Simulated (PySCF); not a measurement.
Gas-phase reaction: 2 GeH₂ + Cl₂ + H₂ = 2 GeH₃Cl

Computed with PySCF (xtb for GFN2) and rigid-rotor harmonic-oscillator thermochemistry at 1 bar. † marks an energy on the PBE0/def2-TZVP geometry and frequencies; other levels use their own. CCSD(T) freezes the core. All species are closed-shell singlets. B3LYP is the form with VWN-RPA correlation. Ge: all electrons, no relativistic terms. GeH₂: computed as isolated molecules; such fragments, hydroxides, amides, oligomers or adducts are transient or little studied in the gas. CCSD(T) isn't extrapolated to the basis-set limit.

```csv
level,"ΔH°(298 K), kJ"
B3LYP/def2-TZVP†,-593
BLYP/def2-TZVP†,-550
CCSD(T)/def2-SVP†,[?]
CCSD(T)/def2-TZVPP†,-655
GFN2-xTB,[?]
```

Task: Some entries are withheld; supply them.

Result: 
- CCSD(T)/def2-SVP†, ΔH°(298 K), kJ: -649
- GFN2-xTB, ΔH°(298 K), kJ: -462
